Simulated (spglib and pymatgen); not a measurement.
Ba(AlGa)2: one structure

The cell below is in an arbitrary setting: basis, origin, orientation and order of atoms are not standard.

```yaml
crystal:
  lattice:
    - [-0.15640, 0.52567, -4.46823]
    - [-3.11463, -3.23896, -0.27203]
    - [-4.90590, 10.85281, 1.44851]
  atoms:
    - { symbol: Al, position: [0.60500, 0.50390, 0.80284] }
    - { symbol: Al, position: [0.10500, 0.00390, 0.80284] }
    - { symbol: Al, position: [0.60500, 0.00390, 0.30284] }
    - { symbol: Al, position: [0.10500, 0.50390, 0.30284] }
    - { symbol: Ba, position: [0.10500, 0.75390, 0.05284] }
    - { symbol: Ba, position: [0.60500, 0.75390, 0.55284] }
    - { symbol: Ga, position: [0.60500, 0.13361, 0.93255] }
    - { symbol: Ga, position: [0.60500, 0.37419, 0.17313] }
    - { symbol: Ga, position: [0.10500, 0.13361, 0.43255] }
    - { symbol: Ga, position: [0.10500, 0.37419, 0.67313] }
```

Question: Determine the space group and list the independent atoms.

Answer: Tetragonal, point group 4/mmm, Pearson symbol tI10; the primitive cell holds 5 atoms. Sites, in one of the equivalent choices of origin:

Space group I4/mmm (No. 139); a = b = 4.5018 Å, c = 11.1213 Å, α = β = γ = 90.00°

```tsv
atom	site	symmetry	x	y	z
Ba	2a	4/mmm	0.0000	0.0000	0.0000
Al	4d	-4m2	0.0000	0.5000	0.2500
Ga	4e	4mm	0.0000	0.0000	0.3797
```

Coordinates from mp-1207061 of the Materials Project (computed, not measured). Analysis: spglib and pymatgen, 0.01 Å.
